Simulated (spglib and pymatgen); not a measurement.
```cif
data_Pt4Sn4Y4
_chemical_formula_sum 'Y4 Sn4 Pt4'
_space_group_name_H-M_alt 'Pnma'
_space_group_IT_number 62
_space_group_name_Hall '-P 2ac 2n'
_cell_length_a 7.19839
_cell_length_b 4.55763
_cell_length_c 7.98963
_cell_angle_alpha 90.000
_cell_angle_beta 90.000
_cell_angle_gamma 90.000
loop_
_atom_site_label
_atom_site_type_symbol
_atom_site_symmetry_multiplicity
_atom_site_Wyckoff_symbol
_atom_site_fract_x
_atom_site_fract_y
_atom_site_fract_z
_atom_site_occupancy
Y1 Y 4 c 0.00993 0.25000 0.30232 1
Sn1 Sn 4 c 0.17984 0.25000 0.91578 1
Pt1 Pt 4 c 0.21578 0.75000 0.08945 1
```

**Question.** Decompose the zone-centre vibrations into irreducible representations and say which are IR or Raman active.

**Answer.** Point group mmm, 12 atoms in the primitive cell, 36 modes. Γ = 6Ag + 3B1g + 6B2g + 3B3g + 3Au + 6B1u + 3B2u + 6B3u. Acoustic: B1u + B2u + B3u. IR active: 5B1u + 2B2u + 5B3u. Raman active: 6Ag + 3B1g + 6B2g + 3B3g. Silent: 3Au. (Labels as in phonopy's character tables, standard setting.)

The structure is the DFT-relaxed one (GGA, GGA+U or r2SCAN) of Materials Project entry mp-22275. (spglib and pymatgen; tolerance 0.01 Å.)
